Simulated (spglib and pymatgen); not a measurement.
Lu2AlSi2: one structure

This cell was written in a non-standard basis with a shifted origin.

```yaml
crystal:
  lattice:
    - [0.00000, -5.58015, 8.43434]
    - [-2.01198, 2.79008, 4.21717]
    - [-6.03593, 2.79008, 4.21717]
  atoms:
    - { symbol: Al, position: [0.12898, 0.11239, 0.12813] }
    - { symbol: Al, position: [0.62898, 0.61239, 0.62813] }
    - { symbol: Lu, position: [0.27387, 0.04708, 0.48323] }
    - { symbol: Lu, position: [0.98408, 0.17771, 0.77302] }
    - { symbol: Lu, position: [0.77387, 0.54708, 0.98323] }
    - { symbol: Lu, position: [0.48408, 0.67771, 0.27302] }
    - { symbol: Si, position: [0.77339, 0.67915, 0.27254] }
    - { symbol: Si, position: [0.48456, 0.54564, 0.98371] }
    - { symbol: Si, position: [0.98456, 0.04564, 0.48371] }
    - { symbol: Si, position: [0.27339, 0.17915, 0.77254] }
```

What is the symmetry of this crystal? Give space group, standard cell and sites.

Orthorhombic, point group mmm, Pearson symbol oI10; the primitive cell holds 5 atoms. Sites, in one of the equivalent choices of origin:

Space group Immm (No. 71); a = 4.0240 Å, b = 5.5801 Å, c = 8.4343 Å, α = β = γ = 90.00°

```json
[
 {"atom": "Lu", "site": "4j", "symmetry": "mm2", "x": "0.0000", "y": "0.5000", "z": "0.2102"},
 {"atom": "Al", "site": "2a", "symmetry": "mmm", "x": "0.0000", "y": "0.0000", "z": "0.0000"},
 {"atom": "Si", "site": "4h", "symmetry": "m2m", "x": "0.0000", "y": "0.2112", "z": "0.5000"}
]
```

Structure: Materials Project mp-10531, relaxed with DFT. (spglib and pymatgen; tolerance 0.01 Å.)
